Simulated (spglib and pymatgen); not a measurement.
Data:

```
Pb3O4
1.0
    6.89814     0.00000     0.00000
    0.00000     9.95399     0.00000
    0.00000     0.00000     3.45373
Pb O
6 8
Direct
  0.00018   0.81065   0.00000
  0.99982   0.18935   0.00000
  0.50018   0.68935   0.00000
  0.49982   0.31065   0.00000
  0.00000   0.50000   0.50000
  0.50000   0.00000   0.50000
  0.84087   0.59090   0.00000
  0.15913   0.40910   0.00000
  0.34087   0.90910   0.00000
  0.65913   0.09090   0.00000
  0.85149   0.30821   0.50000
  0.14851   0.69179   0.50000
  0.35149   0.19179   0.50000
  0.64851   0.80821   0.50000
```

### Question
Reduce this cell to its standard setting and name the space group.

### Answer
Orthorhombic, point group mmm, Pearson symbol oP14; the primitive cell holds 14 atoms. Sites, in one of the equivalent choices of origin:

Space group Pbam (No. 55); a = 6.8981 Å, b = 9.9540 Å, c = 3.4537 Å, α = β = γ = 90.00°

```tsv
atom	site	symmetry	x	y	z
Pb	4g	..m	0.4998	0.3107	0.0000
Pb	2d	..2/m	0.0000	0.5000	0.5000
O	4g	..m	0.1591	0.4091	0.0000
O	4h	..m	0.3515	0.1918	0.5000
```

Coordinates from mp-636813 of the Materials Project (computed, not measured). Analysis: spglib and pymatgen, 0.01 Å.
